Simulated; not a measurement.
# How far to go with the plane-wave cutoff: Ba₂CuBrO₂ (R3m, 6 atoms in the cell)

```xyz
6
Lattice="2.1614 1.2479 9.8179 -2.1614 1.2479 9.8179 0.0000 -2.4958 9.8179" Properties=species:S:1:pos:R:3 pbc="T T T"
Ba     0.0000     0.0000     7.4590
Ba     0.0000     0.0000    22.0446
Cu     0.0000     0.0000    14.7268
Br     0.0000     0.0000     0.0000
O      0.0000     0.0000    16.5289
O      0.0000     0.0000    12.9248
```

Level of theory: PBEsol, default PAW files made with PBE (plane waves).

Base settings: basis.ecutwfc = 420 eV; kpoints.mp_grid.grid = 4 4 4; hamiltonian.xc = pbesol; hamiltonian.pseudopotentials = {kind: paw} (the program's default PAW files); scf.occupations.method = fixed.

The second cell is the first with its lattice scaled by 0.98.

The mesh stays at the base's, so the ladder's end is converged at best in this setting alone.

The first pressure column holds the program's estimate of the finite-basis (Pulay) stress, which hides part of the cutoff error; the other is without it.

Only quantities that move along the ladder and can be compared are tabulated.

The count of work is k-points × plane waves × bands × iterations; it is no time. 

The starting cell comes from a database of computed structures (which also holds hypothetical and non-ambient phases and stackings), without a prior relaxation at this level. Its lattice was rescaled by up to half a per cent. One atom was moved a little off its site on purpose.

```tsv
basis.ecutwfc	free energy less the last step's (meV/atom)	energy of the compressed cell less the first (meV/atom)	pressure (GPa)	pressure without the Pulay estimate (GPa)	largest difference of a force vector from the last step's (eV/Å)	count of work / last
145 eV	25761.91	-91.45	-3.10	-460.81	1.503	0.069
170 eV	12131.33	134.55	-0.77	-245.53	2.363	0.085
190 eV	6754.22	75.93	1.10	-152.46	3.036	0.10
210 eV	3726.99	61.01	0.66	-94.98	2.175	0.10
230 eV	2016.68	10.70	-0.62	-58.87	1.073	0.14
250 eV	1075.81	-5.88	-1.70	-36.24	0.403	0.14
295 eV	243.53	-8.85	-2.22	-12.12	0.024	0.16
335 eV	60.86	-8.29	-2.37	-5.22	0.007	0.19
380 eV	12.42	-7.91	-2.30	-2.98	0.004	0.23
420 eV	3.10	-7.93	-2.30	-2.47	0.000	0.27
460 eV	1.01	-7.91	-2.30	-2.33	0.001	0.31
505 eV	0.56	-7.90	-2.29	-2.30	0.001	0.35
565 eV	0.42	-7.91	-2.30	-2.30	0.001	0.42
630 eV	0.30	-7.92	-2.30	-2.30	0.001	0.49
735 eV	0.23	-7.93	-2.30	-2.30	0.000	0.62
840 eV	0.14	-7.93	-2.30	-2.30	0.000	0.76
1010 eV	0.00	-7.93	-2.30	-2.30	0.000	1.0
```

Coarsest basis.ecutwfc that holds the forces within 0.005 eV/Å of the last step, with all finer ones: 380 eV, at 0.23 of the last step's count of work; the step before is off by 0.007 eV/Å.

Coarsest basis.ecutwfc that holds the pressure within 1 GPa of the last step, with all finer ones: 250 eV, at 0.14 of the last step's count of work; the step before is off by 1.7 GPa.

Coarsest basis.ecutwfc that holds the energy of the compressed cell less the first within 1 meV/atom of the last step, with all finer ones: 295 eV, at 0.16 of the last step's count of work; the step before is off by 2.1 meV/atom.

The energy difference between the two cells stays within 1 meV/atom of the last step's from 295 eV on, the total only from 505 eV on: much of the error is common to both cells and cancels.

At the lowest cutoff the pressure without the Pulay estimate lies 459 GPa under the last step's, the usual sign of Pulay stress in an incomplete plane-wave basis.

Keys are those of the program.
